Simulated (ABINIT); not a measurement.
ABINIT run on LiCl (Fm-3m, 2 atoms in the cell): self-consistent single point.

Level of theory: PBEsol, norm-conserving pseudopotentials (PseudoDojo nc-sr-04 PBEsol standard) (plane waves; ABINIT).

```
CELL_PARAMETERS angstrom
      0.00000     2.57000     2.57000
      2.57000     0.00000     2.57000
      2.57000     2.57000     0.00000
ATOMIC_POSITIONS crystal
  Li 0.00000 0.00000 0.00000
  Cl 0.50000 0.50000 0.50000
```

Reference input (self-consistent single point, DFT, PBE, plane waves, norm-conserving pseudopotentials (PseudoDojo nc-sr-05 PBE standard)): pseudos = [Li.upf, Cl.upf]; ecut = 37 Ha; occopt = 3; tsmear = 0.01 eV; ngkpt = 8 8 8; nshiftk = 1; shiftk = 0 0 0; potentials = PseudoDojo nc-sr-05 PBE standard; nband = 10; kptopt = 1; nstep = 100; tolvrs = 1e-10. This run's input differs from it in these lines:

```diff
@@ -1,2 +1,2 @@
-# LiCl, PseudoDojo nc-sr-05 PBE standard
+# LiCl, PseudoDojo nc-sr-04 PBEsol standard
 pp_dirpath "./"
```

Its files differ too (potentials: PseudoDojo nc-sr-05 PBE standard → PseudoDojo nc-sr-04 PBEsol standard).

Output, abridged:

```
--- !BeginCycle
solver: {iscf: 7, nstep: 100, nline: 4, wfoptalg: 0, }
tolerances: {tolvrs: 1.00E-10, }
...

     iter   Etot(hartree)      deltaE(h)  residm     vres2
 ETOT  1  -23.633764969717    -2.363E+01 4.725E-02 2.462E+01
 ETOT  2  -23.647377488432    -1.361E-02 2.720E-03 2.703E+00
 ETOT  3  -23.647730597306    -3.531E-04 1.086E-03 6.299E-02
 ETOT  4  -23.647733219052    -2.622E-06 4.079E-04 2.450E-03
 ETOT  5  -23.647733279462    -6.041E-08 2.166E-04 1.380E-05
 ETOT  6  -23.647733280059    -5.970E-10 1.129E-04 4.923E-07
 ETOT  7  -23.647733280076    -1.711E-11 1.740E-04 1.268E-08
 ETOT  8  -23.647733280078    -1.979E-12 8.450E-05 4.695E-11
 At SCF step    8       vres2   =  4.69E-11 < tolvrs=  1.00E-10 =>converged.

 Cartesian components of stress tensor (hartree/bohr^3)
  sigma(1 1)=  4.92650885E-05  sigma(3 2)=  0.00000000E+00
  sigma(2 2)=  4.92650885E-05  sigma(3 1)=  0.00000000E+00
  sigma(3 3)=  4.92650885E-05  sigma(2 1)=  0.00000000E+00

 ----iterations are completed or convergence reached----

 reduced coordinates (array xred) for    2 atoms
       0.000000000000      0.000000000000      0.000000000000
       0.500000000000      0.500000000000      0.500000000000
 cartesian forces (eV/Angstrom) at end:
    1     -0.00000000000000    -0.00000000000000    -0.00000000000000
    2     -0.00000000000000    -0.00000000000000    -0.00000000000000
 frms,max,avg= 0.0000000E+00 0.0000000E+00   0.000E+00  0.000E+00  0.000E+00 e/A
   [... lines left out ...]
 Fermi (or HOMO) energy (hartree) =   0.07799   Average Vxc (hartree)=  -0.32862
   [... lines left out ...]
total_energy        : -2.36477332800782E+01
total_energy_eV     : -6.43487547703105E+02
band_energy         : -4.30257238661324E+00
...

-Cartesian components of stress tensor (GPa)         [Pressure= -1.4494E+00 GPa]
- sigma(1 1)=  1.44942870E+00  sigma(3 2)=  0.00000000E+00
- sigma(2 2)=  1.44942870E+00  sigma(3 1)=  0.00000000E+00
- sigma(3 3)=  1.44942870E+00  sigma(2 1)=  0.00000000E+00

 Calculation completed.
```

The run converged in 8 iterations. Against the reference run the pressure goes from 0.18 to -1.45 GPa and the gap on the mesh goes from 6.294 to 6.094 eV.

The starting cell has typed, rounded lattice constants, without a prior relaxation at this level.
